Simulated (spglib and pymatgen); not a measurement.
Simulated powder pattern, Fe Kα, λ = 1.93735 Å (kinematic, ideal powder, no thermal factors, no anomalous dispersion; the 14 strongest lines at most, above 1 %, up to 2θ = 90°):

| 2θ (°) | I/Imax (%) |
|---|---|
| 14.04 | 40 |
| 28.30 | 7.9 |
| 32.81 | 9.2 |
| 36.81 | 100 |
| 46.29 | 15 |
| 50.12 | 33 |
| 55.86 | 35 |
| 57.90 | 7.8 |
| 58.56 | 7.5 |
| 63.13 | 8.4 |
| 68.79 | 17 |
| 78.30 | 6.3 |
| 78.32 | 9.5 |
| 85.24 | 10 |

### Question
To which candidate does the pattern belong?
A) PrLuSe3, Cmcm (No. 63), a = 4.0330 Å, b = 13.0968 Å, c = 9.9482 Å, α = β = γ = 90.00°
B) RbLuSe2, R-3m, hexagonal axes (No. 166), a = b = 4.1363 Å, c = 23.7716 Å, α = β = 90.00°, γ = 120.00°
C) Rb2GeSe3, C2/m (No. 12), a = 13.9898 Å, b = 7.2048 Å, c = 10.0705 Å, α = γ = 90.00°, β = 124.31°
D) RbNdSe2, R-3m, hexagonal axes (No. 166), a = b = 4.3678 Å, c = 23.9019 Å, α = β = 90.00°, γ = 120.00°

### Answer
B, RbLuSe2, R-3m, hexagonal axes (No. 166), a = b = 4.1363 Å, c = 23.7716 Å, α = β = 90.00°, γ = 120.00°

Other candidates: PrLuSe3, DFT-relaxed, Materials Project mp-13326; RbNdSe2, DFT-relaxed, Materials Project mp-10779; Rb2GeSe3, DFT-relaxed, Materials Project mp-9794.

Structure: Materials Project mp-10785, relaxed with DFT. Worked out with spglib and pymatgen to 0.01 Å.
